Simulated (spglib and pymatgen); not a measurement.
This cell was written in a non-standard basis with a shifted origin.

```yaml
crystal:
  lattice:
    - [0.00000, 2.40456, -16.93659]
    - [-2.08241, -1.20228, 33.87319]
    - [2.08241, 3.60684, 0.00000]
  atoms:
    - { symbol: Cd, position: [0.97466, 0.88549, 0.45857] }
    - { symbol: Cd, position: [0.37572, 0.48442, 0.05751] }
    - { symbol: Cd, position: [0.17259, 0.68756, 0.26064] }
    - { symbol: Cd, position: [0.57412, 0.28602, 0.85911] }
    - { symbol: Mn, position: [0.77486, 0.08529, 0.65837] }
    - { symbol: S, position: [0.72716, 0.13299, 0.70607] }
    - { symbol: S, position: [0.92446, 0.93569, 0.50877] }
    - { symbol: S, position: [0.52372, 0.33642, 0.90951] }
    - { symbol: S, position: [0.32519, 0.53496, 0.10804] }
    - { symbol: S, position: [0.12169, 0.73846, 0.31154] }
```

Problem. Find the space group, the conventional cell and the occupied Wyckoff positions.

Solution. Trigonal, point group 3m, Pearson symbol hR10; the primitive cell holds 10 atoms. Sites, in one of the equivalent choices of origin:

Space group R3m, hexagonal axes (No. 160); a = b = 4.1648 Å, c = 50.8098 Å, α = β = 90.00°, γ = 120.00°

```
atom  site  symmetry       x       y       z
----  ----  --------  ------  ------  ------
Mn      3a        3m  0.0000  0.0000  0.4004
Cd      3a        3m  0.0000  0.0000  0.0013
Cd      3a        3m  0.0000  0.0000  0.6002
Cd      3a        3m  0.0000  0.0000  0.1997
Cd      3a        3m  0.0000  0.0000  0.7981
S       3a        3m  0.0000  0.0000  0.9507
S       3a        3m  0.0000  0.0000  0.5500
S       3a        3m  0.0000  0.0000  0.1493
S       3a        3m  0.0000  0.0000  0.7472
S       3a        3m  0.0000  0.0000  0.3527
```

Structure: Materials Project mp-1221678, relaxed with DFT. By spglib and pymatgen, symprec 0.01 Å.
